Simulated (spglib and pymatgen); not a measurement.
## CaIn4Ir: a form to analyse

The cell below is in an arbitrary setting: basis, origin, orientation and order of atoms are not standard.

```cif
data_Ca2In8Ir2
_chemical_formula_sum 'Ca2 In8 Ir2'
_space_group_name_H-M_alt 'P 1'
_space_group_IT_number 1
_cell_length_a 8.72750
_cell_length_b 12.26882
_cell_length_c 9.71526
_cell_angle_alpha 37.640
_cell_angle_beta 26.061
_cell_angle_gamma 44.655
loop_
_space_group_symop_operation_xyz
  'x, y, z'
loop_
_atom_site_label
_atom_site_type_symbol
_atom_site_fract_x
_atom_site_fract_y
_atom_site_fract_z
_atom_site_occupancy
Ca1 Ca 0.55048 0.07087 0.01756 1
Ca2 Ca 0.05048 0.26771 0.82072 1
In1 In 0.80048 0.66929 0.41914 1
In2 In 0.05048 0.73659 0.85184 1
In3 In 0.30048 0.66929 0.41914 1
In4 In 0.23554 0.35526 0.23317 1
In5 In 0.55048 0.60199 0.98644 1
In6 In 0.73554 0.98332 0.60511 1
In7 In 0.36542 0.98332 0.60511 1
In8 In 0.86542 0.35526 0.23317 1
Ir1 Ir 0.55048 0.47540 0.61303 1
Ir2 Ir 0.05048 0.86318 0.22525 1
```

Determine the space group and list the independent atoms.

Orthorhombic, point group mmm, Pearson symbol oP12; the primitive cell holds 12 atoms. Sites, in one of the equivalent choices of origin:

Space group Pmma (No. 51); a = 8.7275 Å, b = 4.2681 Å, c = 7.4925 Å, α = 90.00°, β = 90.00°, γ = 90.00°

```json
[
 {"atom": "Ca", "site": "2e", "symmetry": "mm2", "x": "0.2500", "y": "0.0000", "z": "0.4016"},
 {"atom": "In", "site": "2a", "symmetry": ".2/m.", "x": "0.0000", "y": "0.0000", "z": "0.0000"},
 {"atom": "In", "site": "4j", "symmetry": ".m.", "x": "0.0649", "y": "0.5000", "z": "0.6860"},
 {"atom": "In", "site": "2f", "symmetry": "mm2", "x": "0.2500", "y": "0.5000", "z": "0.0673"},
 {"atom": "Ir", "site": "2e", "symmetry": "mm2", "x": "0.7500", "y": "0.0000", "z": "0.1939"}
]
```

Coordinates from mp-20838 of the Materials Project (computed, not measured). By spglib and pymatgen, symprec 0.01 Å.
